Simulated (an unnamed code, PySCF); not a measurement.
Breaking a bond: GeH, doublet.

Levels: MRCISD+Q = FIC MRCISD+Q on CASSCF(5,5)/aug-cc-pVTZ, cores with 3d frozen run with the unnamed code; UKS-B3LYP/6-31G* = unrestricted B3LYP/6-31G*, spherical d in PySCF; ROCCSD(T) = CCSD(T) on ROHF/aug-cc-pVTZ, cores with 3d frozen (unnamed code).

Energies are in mEh, each relative to the lowest point of its own curve between 1.31 and 1.91 Å, where full CI is lowest.

| R / Å | MRCISD+Q | UKS-B3LYP/6-31G* | ROCCSD(T) |
|---|---|---|---|
| 1.09 | 151.1 | 154.0 | 151.6 |
| 1.17 | 92.6 | 95.5 | 93.0 |
| 1.26 | 49.5 | 52.0 | 49.7 |
| 1.31 | 33.1 | 35.4 | 33.3 |
| 1.37 | 19.0 | 20.8 | 19.1 |
| 1.42 | 10.8 | 12.3 | 10.9 |
| 1.49 | 3.7 | 4.6 | 3.7 |
| 1.52 | 1.9 | 2.6 | 1.9 |
| 1.58 | 0.1 | 0.4 | 0.1 |
| 1.62 | 0.0 | 0.0 | 0.0 |
| 1.71 | 2.2 | 1.7 | 2.2 |
| 1.78 | 5.7 | 4.9 | 5.7 |
| 1.91 | 14.5 | 13.4 | 14.6 |
| 2.05 | 25.9 | 25.0 | 26.0 |
| 2.19 | 37.7 | 37.4 | 38.0 |
| 2.42 | 56.2 | 57.8 | 56.7 |
| 2.65 | 71.9 | 75.1 | 72.6 |
| 3.00 | 89.0 | 91.6 | 89.7 |
| 3.31 | 97.7 | 99.5 | — |
| 3.78 | 103.3 | 105.1 | — |
| 4.39 | 105.3 | 107.6 | — |
| 5.14 | 105.9 | 108.3 | — |

At the longest distance, 5.14 Å, UKS-B3LYP/6-31G* lies highest above its minimum (108.3 mEh) and MRCISD+Q lowest (105.9 mEh).

Dashes: no converged value, or the column stops at the first point that the program doubted or that broke a chosen test of continuity, which isn't proof of a fault.

The unrestricted determinant behind UKS-B3LYP/6-31G* is spin-contaminated at 2.65 to 5.14 Å (<S²> up to 1.8, against 0.75 for a pure doublet). The T1 diagnostic of CCSD on the restricted reference of ROCCSD(T) exceeds 0.045 at 2.65 to 3.00 Å.
